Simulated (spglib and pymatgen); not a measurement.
Ti₃Te₄ in C2/m

Space group C2/m (No. 12); a = 14.577 Å, b = 3.883 Å, c = 7.049 Å, α = γ = 90.00°, β = 118.46°

```tsv
atom	site	symmetry	x	y	z
Ti	2a	2/m	0.0000	0.0000	0.0000
Ti	4i	m	0.2492	0.0000	0.2962
Te	4i	m	0.3646	0.0000	0.0334
Te	4i	m	0.1099	0.0000	0.4517
```

Task: List all atoms of the conventional cell.

Result: 14 atoms, in fractional coordinates:

| atom | x | y | z |
|---|---|---|---|
| Ti | 0.0000 | 0.0000 | 0.0000 |
| Ti | 0.5000 | 0.5000 | 0.0000 |
| Ti | 0.2492 | 0.0000 | 0.2962 |
| Ti | 0.2508 | 0.5000 | 0.7038 |
| Ti | 0.7492 | 0.5000 | 0.2962 |
| Ti | 0.7508 | 0.0000 | 0.7038 |
| Te | 0.1354 | 0.5000 | 0.9666 |
| Te | 0.3646 | 0.0000 | 0.0334 |
| Te | 0.6354 | 0.0000 | 0.9666 |
| Te | 0.8646 | 0.5000 | 0.0334 |
| Te | 0.1099 | 0.0000 | 0.4517 |
| Te | 0.3901 | 0.5000 | 0.5483 |
| Te | 0.6099 | 0.5000 | 0.4517 |
| Te | 0.8901 | 0.0000 | 0.5483 |

Structure: Materials Project mp-15669, relaxed with DFT. Analysis: spglib and pymatgen, 0.01 Å.
